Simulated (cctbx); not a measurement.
# Symmetry from intensities

Cell: a = 7.2530 Å, b = 7.2530 Å, c = 21.2250 Å, α = 90.00°, β = 90.00°, γ = 120.00°. Expected content of the cell: Ce3 Ag18 S18 Li6.

Simulated single-crystal data (cctbx): Mo Kα, λ = 0.71073 Å, to d = 0.7 Å, 80 % of the full sphere, strongest reflection 40000 counts, noise from counting, a 4 % proportional error and a noise floor of 2 counts (s.d.); no absorption.

Tests on the unmerged data give:

```text
9438 reflections to d = 0.701 A
centring   violations  <I/sigma> of those
    A       1463 of  4773      5.4
    B       1455 of  4695      5.5
    C       1470 of  4718      5.5
    I       1438 of  4722      5.3
    R          0 of  6308     -0.0
    F       2194 of  7093      5.5
Laue class    unique    Rint  (classes that these axes allow; Friedel mates merged)
R -3 :H           661   0.032
R -3 m :H         403   0.475
space group    extra absences  I>4sigma  <I/sigma>
R 3 :H                  0          0         -  acentric
R -3 :H                 0          0         -  centric
Wilson B = 0.69 A^2   <|E^2-1|> = 0.930 (0.968 centric, 0.736 acentric)   E^2>4: 4.7 %
shell (A)         n   <I/sigma>
 7.08 - 1.40     83     38.5
 1.40 - 1.11     86     35.1
 1.11 - 0.97     84     33.5
 0.97 - 0.88     83     32.3
 0.88 - 0.82     75     32.7
 0.82 - 0.77     90     26.3
 0.77 - 0.73     73     28.8
 0.73 - 0.70     87     28.6
```

**Question.** What are the lattice type, the Laue class and the likely space group?

The reflections that R centring forbids are absent (⟨I/σ⟩ near 0), so the lattice is R.

Rint stays low (0.032) up to R -3 :H and is 0.475 or more in the other classes.

2 settings pass the absence test. No glide or screw absences show, which leaves R 3 and R -3.

⟨|E²−1|⟩ = 0.930 leans to a centrosymmetric structure. The Wilson B of 0.69 Å² means U ≈ 0.0087 Å².

The true group is R-3 (no. 148), Laue class -3, centrosymmetric. The tables only narrow the choice to the tied entries; cell content, site symmetry and trial solutions must settle it.

This is a model crystal, built by substitution and not relaxed, with assumed displacement parameters.

The run (cctbx, space-group search, Li2CeAg6S6) took 0.28 s on 1 thread of Arm Neoverse V2, shared host.

[Logs are printed without paths, hosts, clocks, repeated set-up lines and the standing remarks that a program may print on its own settings, such as how far it seeks lower states.]
